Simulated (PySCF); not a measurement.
Gas-phase reaction: 2 C2H5F + 2 C2HF → 2 CH2CF2 + C4H8 (trans-2-butene)

Method: PySCF energies (xtb for GFN2) plus ideal-gas RRHO corrections (1 bar). † marks an energy on the PBE0/def2-TZVP geometry and frequencies; other levels use their own. MP2 and CCSD(T) freeze the core. 6-31G* has spherical d functions here. All species are closed-shell singlets. B3LYP is the form with VWN-RPA correlation. MP2 isn't extrapolated to the basis-set limit; its ΔH°(298 K) is -380.4 kJ in def2-SVP and -370.3 kJ in def2-TZVPP. CCSD(T) isn't extrapolated to the basis-set limit. The harmonic model lacks anharmonicity and excited electronic states, which grow with temperature; levels with a mode under 35 cm⁻¹ are left out. Internal rotation in C2H5F, C4H8 (trans-2-butene) is treated as a harmonic vibration of one conformer, which makes the entropy rough.

| level | ΔE electronic, kJ | ΔH°(298 K), kJ | ΔS°(298 K), J/K | ΔG°(2000 K), kJ |
|---|---|---|---|---|
| B3LYP/6-31G* | -418 | -412 | -166 | -80 |
| BLYP/def2-TZVP† | -366 | -361 | -164 | -32 |
| CCSD(T)/def2-SVP† | -397 | -391 | -164 | -62 |
| GFN2-xTB | -261 | -256 | -171 | 84 |
| HF/6-31G* | -393 | -388 | -161 | -65 |
| HF/def2-TZVP† | -370 | -364 | -164 | -36 |
| M06-2X/def2-TZVP† | -382 | -377 | -164 | -48 |
| MP2/def2-TZVPP† | -376 | -370 | -164 | -42 |
| PBE/def2-SVP | -434 | -429 | -164 | -104 |
| PBE0/def2-TZVP | -416 | -410 | -164 | -82 |
| LDA/def2-TZVP† | -464 | -458 | -164 | -129 |
ΔH° is lowest at LDA/def2-TZVP† and highest at GFN2-xTB. No reference value is set beside these.
